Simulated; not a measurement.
Reaction: CBrF3 (bromo(trifluoro)methane, SMILES FC(F)(F)Br) → F (doublet) + CBrF2 (SMILES F[C](F)Br, doublet) (the C-F bond breaks)
Each species at its own B3LYP-D3(BJ)/def2-TZVP minimum.

Total energies in hartree. Radicals and triplets start from unrestricted determinants; spin-orbit coupling is neglected. Cores are frozen in correlated methods (noble-gas shells, and filled d and f shells in the p block). No relativity. Spin-orbit terms, left out, reach several kcal/mol for Br and I, and more for heavier atoms.

| species | HF/cc-pVTZ | CCSD(T)/cc-pVTZ | HF/cc-pVQZ | CCSD(T)/cc-pVQZ | CCSD(T)/cc-pVDZ | CCSDT(Q)/cc-pVDZ |
|---|---|---|---|---|---|---|
| 1: CBrF3 (bromo(trifluoro)methane, SMILES FC(F)(F)Br) | -2908.77065 | -2909.88794 | -2908.80070 | -2910.01676 | -2909.41473 | -2909.41710 |
| 2: F (doublet) | -99.40552 | -99.62036 | -99.41377 | -99.65026 | -99.52757 | -99.52776 |
| 3: CBrF2 (SMILES F[C](F)Br, doublet) | -2809.23629 | -2810.07444 | -2809.25869 | -2810.17064 | -2809.70483 | -2809.70708 |

### Question
Work out the bond dissociation energy (electronic) in kJ/mol: take Hartree-Fock from cc-pVQZ, extrapolate the CCSD(T) correlation energy as X^-3 (X = 3, 4), and add CCSDT(Q) - CCSD(T) in cc-pVDZ. 1 hartree = 2625.5 kJ/mol.

### Answer

Species 1: correlation (64·(-1.21606) - 27·(-1.11729))/37 = -1.28814; step -0.00237; E1 = -2908.80070 + (-1.28814) + (-0.00237) = -2910.09121
Species 2: correlation (64·(-0.23649) - 27·(-0.21484))/37 = -0.25229; step -0.00019; E2 = -99.41377 + (-0.25229) + (-0.00019) = -99.66625
Species 3: correlation (64·(-0.91195) - 27·(-0.83815))/37 = -0.96580; step -0.00225; E3 = -2809.25869 + (-0.96580) + (-0.00225) = -2810.22674
-1·E1 +1·E2 +1·E3 = 0.19822 hartree = 520.4 kJ/mol.
